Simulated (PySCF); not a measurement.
Gas-phase reaction: 4 SiH3Cl + SiO2 + HOCl → 5 SiH2Cl + 3 OH

Computed with PySCF (xtb for GFN2) and rigid-rotor harmonic-oscillator thermochemistry at 1 bar. † marks an energy on the PBE0/def2-TZVP geometry and frequencies; other levels use their own. MP2 freezes the core. 6-31G* has spherical d functions here. Open shells (unrestricted): SiH2Cl (multiplicity 2), OH (multiplicity 2); the rest are closed-shell singlets. GFN2 has no spin-polarisation term. Spin-orbit splitting is ignored; it lowers the true energy and changes the entropy of OH. B3LYP is the form with VWN-RPA correlation. SiH2Cl: computed as isolated molecules; such fragments, hydroxides, amides, oligomers or adducts are transient or little studied in the gas. MP2 isn't extrapolated to the basis-set limit.

| level | ΔH°(298 K), kJ |
|---|---|
| B3LYP/6-31G* | … |
| GFN2-xTB | 1966 |
| MP2/def2-TZVPP† | 1217 |
| PBE0/def2-QZVP† | 1044 |
| ωB97M-V/def2-TZVP† | … |

Question: Fill in the missing entries.

Answer: 
- B3LYP/6-31G*, ΔH°(298 K), kJ: 1073
- ωB97M-V/def2-TZVP†, ΔH°(298 K), kJ: 1164
